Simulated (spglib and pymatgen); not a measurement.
Simulated powder pattern, Fe Kα, λ = 1.93735 Å (kinematic, ideal powder, no thermal factors, no anomalous dispersion; the 14 strongest lines at most, above 1 %, up to 2θ = 90°):

```
2θ (°)  I/Imax (%)
------  ----------
9.15            27
27.69          5.7
28.57           11
40.21          100
40.85           57
47.58           16
50.07           13
57.20          6.7
59.15           29
72.65           13
73.95           36
79.20          7.5
86.87          8.6
88.53          9.7
```

### Question
Pick the candidate that matches the pattern.
A) BaNd2CoO5, Immm (No. 71), a = 3.8093 Å, b = 5.9690 Å, c = 11.8591 Å, α = β = γ = 90.00°
B) BaNd2NiO5, Immm (No. 71), a = 3.8641 Å, b = 5.9871 Å, c = 11.8107 Å, α = β = γ = 90.00°
C) Ba2Nd(CuO2)3, P4/mmm (No. 123), a = b = 3.9252 Å, c = 12.1419 Å, α = β = γ = 90.00°
D) Ba2ScCuO4, P4/mmm (No. 123), a = b = 4.1770 Å, c = 8.0789 Å, α = β = γ = 90.00°

### Answer
C, Ba2Nd(CuO2)3, P4/mmm (No. 123), a = b = 3.9252 Å, c = 12.1419 Å, α = β = γ = 90.00°

Other candidates: BaNd2CoO5, DFT-relaxed, Materials Project mp-19118; BaNd2NiO5, DFT-relaxed, Materials Project mp-18763; Ba2ScCuO4, DFT-relaxed, Materials Project mp-1228350.

The structure is the DFT-relaxed one (GGA, GGA+U or r2SCAN) of Materials Project entry mp-614981. Analysis: spglib and pymatgen, 0.01 Å.
